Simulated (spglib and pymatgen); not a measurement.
**ErSnPt structure problem**

```
CELL_PARAMETERS angstrom
      7.43404     0.00000     0.00000
     -3.71702     6.43807     0.00000
      0.00000     0.00000     3.98153
ATOMIC_POSITIONS crystal
  Er 0.40498 0.40498 0.50000
  Er 0.00000 0.59502 0.50000
  Er 0.59502 0.00000 0.50000
  Sn 0.74005 0.74005 0.00000
  Sn 0.00000 0.25995 0.00000
  Sn 0.25995 0.00000 0.00000
  Pt 0.66667 0.33333 0.00000
  Pt 0.33333 0.66667 0.00000
  Pt 0.00000 0.00000 0.50000
```

Problem. Write the same structure as an XYZ file.

Solution. 
```xyz
9
Lattice="7.4340 0.0000 0.0000 -3.7170 6.4381 0.0000 0.0000 0.0000 3.9815" Properties=species:S:1:pos:R:3 pbc="T T T"
Er     1.5053     2.6073     1.9908
Er    -2.2117     3.8308     1.9908
Er     4.4234     0.0000     1.9908
Sn     2.7508     4.7645     0.0000
Sn    -0.9662     1.6736     0.0000
Sn     1.9325     0.0000     0.0000
Pt     3.7170     2.1460     0.0000
Pt     0.0000     4.2920     0.0000
Pt     0.0000     0.0000     1.9908
```

Structure: Materials Project mp-1079826, relaxed with DFT. Worked out with spglib and pymatgen to 0.01 Å.
